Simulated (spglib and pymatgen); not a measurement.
Simulated powder pattern, Co Kα, λ = 1.79026 Å (kinematic, ideal powder, no thermal factors, no anomalous dispersion; the 14 strongest lines at most, above 1 %, up to 2θ = 90°):

| 2θ (°) | I/Imax (%) |
|---|---|
| 26.62 | 10 |
| 33.92 | 100 |
| 36.49 | 24 |
| 39.48 | 8.6 |
| 44.67 | 5.4 |
| 45.46 | 6.2 |
| 47.50 | 5.4 |
| 52.56 | 22 |
| 58.99 | 26 |
| 64.04 | 32 |
| 71.39 | 5.6 |
| 75.39 | 7.0 |
| 77.53 | 7.0 |
| 87.38 | 7.2 |

Problem. Pick the candidate that matches the pattern.
(A) Rb(Nb3Se4)2, P-3 (No. 147), a = b = 10.2434 Å, c = 3.5165 Å, α = β = 90.00°, γ = 120.00°
(B) Mn(BiSe2)2, C2/m (No. 12), a = 13.3254 Å, b = 4.0788 Å, c = 15.4662 Å, α = γ = 90.00°, β = 115.43°
(C) RbMnSe2, I-4m2 (No. 119), a = b = 4.0436 Å, c = 14.1341 Å, α = β = γ = 90.00°
(D) RbAg3Se2, C2/m (No. 12), a = 16.6371 Å, b = 4.3959 Å, c = 8.9979 Å, α = γ = 90.00°, β = 113.61°

Solution. C, RbMnSe2, I-4m2 (No. 119), a = b = 4.0436 Å, c = 14.1341 Å, α = β = γ = 90.00°

Other candidates: Rb(Nb3Se4)2, DFT-relaxed, Materials Project mp-1219672; Mn(BiSe2)2, DFT-relaxed, Materials Project mp-1104183; RbAg3Se2, DFT-relaxed, Materials Project mp-10477.

The structure is the DFT-relaxed one (GGA, GGA+U or r2SCAN) of Materials Project entry mp-29744. (spglib and pymatgen; tolerance 0.01 Å.)
